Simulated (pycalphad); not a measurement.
Source of the numbers: pycalphad with the COST 507 light-alloy database (1999); pressure 1 atm. No gas phase is included, though pure Al would boil below 2777 °C. The database dates from 1999; later assessments differ in places, in temperatures and in the compounds included. Kinetics are ignored, which matters at the lower temperatures.

### Question
How does the equilibrium phase assembly of Ta-19.58Al (at.%) change on cooling from 2777 °C to 227 °C?

### Answer
```csv
T (°C),phases above,phases below
2618.4,LIQUID,BCC_A2 + LIQUID
1997.3,BCC_A2 + LIQUID,BCC_A2 + SIGMA
```
Changes were sought between steps of 50 K, so a narrower field can be missed.

Database names, with the compositions (at.%) that they take in these runs: SIGMA: Ta 72 Al 27. BCC_A2 is bcc.
